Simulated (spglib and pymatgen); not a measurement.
A powder of EuHCl is tetragonal.

Simulated powder pattern, Co Kα, λ = 1.79026 Å (kinematic, ideal powder, no thermal factors, no anomalous dispersion; the 18 strongest lines at most, above 1 %, up to 2θ = 90°):

| 2θ (°) | I/Imax (%) |
|---|---|
| 14.84 | 5.6 |
| 29.84 | 100 |
| 29.94 | 34 |
| 36.72 | 78 |
| 39.89 | 53 |
| 48.08 | 40 |
| 52.90 | 28 |
| 53.10 | 17 |
| 59.92 | 9.3 |
| 61.93 | 29 |
| 61.99 | 18 |
| 68.26 | 21 |
| 68.48 | 20 |
| 78.09 | 9.2 |
| 78.25 | 11 |
| 85.77 | 6.2 |
| 85.82 | 7.8 |
| 89.55 | 14 |

Assign Miller indices and find the cell.

Centring P, a = b = 4.019 Å, c = 6.930 Å, α = β = γ = 90.00°. Lines: 14.84° (001), 29.84° (101), 29.94° (002), 36.72° (110), 39.89° (102), 48.08° (112), 52.90° (200), 53.10° (103), 59.92° (113), 61.93° (211), 61.99° (202), 68.26° (212), 68.48° (104), 78.09° (220), 78.25° (213), 85.77° (301), 85.82° (222), 89.55° (310). The structure behind the pattern has space group P4/nmm, origin choice 1 (No. 129); the lines alone need not fix it.

Coordinates from mp-1070860 of the Materials Project (computed, not measured). Worked out with spglib and pymatgen to 0.01 Å.
